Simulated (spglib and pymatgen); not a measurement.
A powder of ErOs$_{2}$ is hexagonal.

Simulated powder pattern, Co Kα, λ = 1.79026 Å (kinematic, ideal powder, no thermal factors, no anomalous dispersion; the 18 strongest lines at most, above 1 %, up to 2θ = 90°):

```
2θ (°)  I/Imax (%)
------  ----------
22.40          6.9
23.55          5.7
25.35          5.0
39.33           25
42.52           72
45.73          9.7
46.35          100
47.37           94
48.18           22
52.07           25
53.75           13
59.29          6.3
73.49           25
75.51          4.8
76.27           25
79.78           34
82.05           14
84.60           32
```

Task: Index the lines and give the lattice centring and cell parameters.

Result: Centring P, a = b = 5.3203 Å, c = 8.7720 Å, α = β = 90.00°, γ = 120.00°. Lines: 22.40° (1 0 -1 0), 23.55° (0002), 25.35° (1 0 -1 1), 39.33° (1 1 -2 0), 42.52° (1 0 -1 3), 45.73° (2 0 -2 0), 46.35° (1 1 -2 2), 47.37° (2 0 -2 1), 48.18° (0004), 52.07° (2 0 -2 2), 53.75° (1 0 -1 4), 59.29° (2 0 -2 3), 73.49° (2 1 -3 3), 75.51° (0006), 76.27° (3 0 -3 2), 79.78° (2 0 -2 5), 82.05° (2 1 -3 4), 84.60° (2 2 -4 0). The structure behind the pattern has space group P6₃/mmc (No. 194); the lines alone need not fix it.

The structure is the DFT-relaxed one (GGA, GGA+U or r2SCAN) of Materials Project entry mp-1102333. Worked out with spglib and pymatgen to 0.01 Å.
